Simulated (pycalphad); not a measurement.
All values are pycalphad results on the COST 507 light-alloy database (1999) (1 atm), not direct measurements. The data set is of 1999 and partly superseded. Kinetics are ignored, which matters at the lower temperatures.

Molar enthalpy of Ti-28.8Fe (at.%) in equilibrium (SER reference):

```csv
T (°C),H (kJ/mol),phases
1877,69.77,liquid
1797,66.07,liquid
1717,62.38,liquid
1637,58.68,liquid
1557,55.00,liquid
1477,51.37,liquid
1397,47.86,liquid
1317,44.48,liquid
1237,41.24,liquid
1157,38.13,liquid
1117,36.62,liquid
1077,35.15,liquid
1037,23.47,bcc + FETI
997,21.97,bcc + FETI
917,19.08,bcc + FETI
837,16.29,bcc + FETI
757,13.59,bcc + FETI
677,10.98,bcc + FETI
597,8.45,bcc + FETI
517,2.88,FETI + hcp
437,0.52,FETI + hcp
357,-1.78,FETI + hcp
277,-4.02,FETI + hcp
```

Cooling from 1077 °C to 1037 °C, across the freezing range, releases 11.7 kJ/mol, or 233 J/g. The slope is 37 J/(mol K) in the liquid and 37 J/(mol K) just below the solidus, where it includes any heat of precipitation. Liquidus 1077 °C, solidus 1076 °C. Changes were sought between steps of 40 K, so a narrower field can be missed.

Database names, with the compositions (at.%) that they take in these runs: FETI: Ti 50 Fe 50.
